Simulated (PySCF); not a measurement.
Gas-phase reaction: Ga2O + 2 H ⇌ GaOH + GaH

Energies from PySCF, thermal terms from the rigid-rotor harmonic-oscillator model, ideal gas at 1 bar. † marks an energy on the PBE0/def2-TZVP geometry and frequencies; other levels use their own. MP2 freezes the core. Open shells (unrestricted): H (multiplicity 2); the rest are closed-shell singlets. Ga: all electrons, no relativistic terms. GaOH, GaH: computed as isolated molecules; such fragments, hydroxides, amides, oligomers or adducts are transient or little studied in the gas. MP2 isn't extrapolated to the basis-set limit.

PBE0/def2-TZVP gives ΔH°(298 K) = -265 kJ.

Task: What do PBE/def2-TZVP†, BLYP/def2-TZVP†, MP2/def2-SVP† give?

Result: PBE/def2-TZVP†: -259 kJ; BLYP/def2-TZVP†: -275 kJ; MP2/def2-SVP†: -208 kJ. For scale, ΔH°(298 K) is -265 kJ at this level, -276 kJ at ωB97M-V/def2-TZVP†, and runs from -377 to -181 kJ over the 18 levels computed († marks an energy on the PBE0/def2-TZVP geometry).
